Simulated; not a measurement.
Cost against accuracy: kpoints.mp_grid.grid for La5Mg (P1, 6 atoms in the cell)

```xyz
6
Lattice="5.9686 0.0000 0.0000 0.0000 1.8651 9.4234 0.0000 -1.8651 9.4234" Properties=species:S:1:pos:R:3 pbc="T T T"
La    -0.0059     0.0100     0.1152
La     0.0024    -0.0062    12.6863
La    -0.0048    -0.0105     6.2681
La     2.9716     0.0311    10.5007
La     2.9700    -0.0182    16.5534
Mg     3.0196    -0.0063     4.1345
```

Method: PBEsol, default PAW files made with PBE (plane waves).

Base settings: basis.ecutwfc = 420 eV; kpoints.mp_grid.grid = 3 5 5; kpoints.mp_grid.shift = 0.5 0.5 0.5; hamiltonian.xc = pbesol; hamiltonian.pseudopotentials = {kind: paw} (the program's default PAW files); scf.occupations.method = cold; scf.occupations.width = 0.272 eV.

Misses are taken against the tightest run, 8 12 12, which need not be fully converged itself. The energy is the free energy per atom.

The count of work is k-points × plane waves × bands × iterations; it is no time, and leaves out set-up, grids and terms that scale otherwise. Core times come from one kind of shared machine and are given to one figure; runs under 30 s give none.

The starting cell comes from a database of computed structures (which also holds hypothetical and non-ambient phases and stackings), without a prior relaxation at this level. Its atoms were displaced at random from the sites of space group no. 38. The program's pressure includes its estimate of the finite-basis (Pulay) stress. Without a gap this mesh is coarse (it stands for a supercell whose shortest vector is 18 Å).

The runs (kpoints.mp_grid.grid): 1 1 1 | 1 2 2 | 2 2 2 | 2 3 3 | 2 4 4 | 3 4 4 | 3 5 5 | 4 6 6 | 5 7 7 | 6 9 9 | 6 10 10 | 8 12 12.

Q: Which is the coarsest setting among those run that, with all tighter ones, holds the energy within 2 meV/atom of the reference, and what does it save?

A: 5 7 7, off by 0.26 meV/atom; it needs 0.21 of the reference's count of work and about 0.1 of the reference's time.

Q: What does the step from 4 6 6 to 6 10 10 buy?

A: It takes the miss in the energy from 2.8 to 0.21 meV/atom, for 4.2 times the count of work and roughly 4 times the time.

```tsv
kpoints.mp_grid.grid	energy less reference (meV/atom)	pressure less reference (GPa)	largest difference in the force on any atom (eV/Å)	count of work / reference	core time / reference (rough)
1 1 1	7.20	10.70	1.780	0.0022	–
1 2 2	-282.57	-2.63	1.380	0.0061	–
2 2 2	-313.37	-1.80	0.534	0.0078	–
2 3 3	-20.95	-0.69	0.145	0.018	–
2 4 4	34.34	0.39	0.119	0.031	–
3 4 4	20.01	0.03	0.091	0.042	–
3 5 5	10.05	0.14	0.063	0.066	–
4 6 6	-2.81	0.00	0.046	0.12	0.06
5 7 7	-0.26	0.00	0.008	0.21	0.1
6 9 9	0.02	-0.01	0.002	0.42	0.2
6 10 10	-0.21	-0.01	0.004	0.52	0.2
8 12 12	0.00	0.00	0.000	1.0	1
```

Keys are those of the program.
